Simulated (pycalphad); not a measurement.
An equivalent pycalphad script:

```python
from pycalphad import Database, equilibrium, calculate, variables as v
import numpy as np
db = Database('COST507.tdb')
comps = ['CU', 'CR', 'VA']
phases = ['BCC_A2', 'FCC_A1', 'LIQUID']
eq = equilibrium(db, comps, phases, {v.X('CR'): 0.3505, v.T: np.arange(2400, 499, -50), v.P: 101325, v.N: 1}, output=['HM', 'SM'])
```

CALPHAD calculation (pycalphad, COST 507 light-alloy database (1999)), 1 atm. The data set is of 1999 and partly superseded. Amounts are mole fractions of atoms. Diffusion is slow at the low end, where real alloys seldom reach equilibrium.

Results at three of the temperatures:

```
T = 2350.00 K, P = 101325 Pa, N = 1 mol of atoms
G = -161388 J/mol, H = 91545 J/mol, S = 107.63 J/(mol K)  (SER reference)
chemical potentials (J/mol): Cu -167953, Cr -149223
phase             fraction      x(Cu)      x(Cr)
LIQUID              1.0000     0.6495     0.3505
```

```
T = 2100.00 K, P = 101325 Pa, N = 1 mol of atoms
G = -135003 J/mol, H = 82076 J/mol, S = 103.37 J/(mol K)  (SER reference)
chemical potentials (J/mol): Cu -142129, Cr -121799
phase             fraction      x(Cu)      x(Cr)
LIQUID              1.0000     0.6495     0.3505
```

```
T = 1700.00 K, P = 101325 Pa, N = 1 mol of atoms
G = -95585 J/mol, H = 55971 J/mol, S = 89.15 J/(mol K)  (SER reference)
chemical potentials (J/mol): Cu -102322, Cr -83100
phase             fraction      x(Cu)      x(Cr)
LIQUID              0.7383     0.8797     0.1203
BCC_A2              0.2617   4.58e-07     1.0000
```

Changes of the phase set, refined by bisection:

```
T (°C)    phases above  phases below
--------  ------------  ------------
1527.0          liquid  bcc + liquid
1074 ± 3  bcc + liquid     bcc + fcc
```

BCC_A2 is bcc.
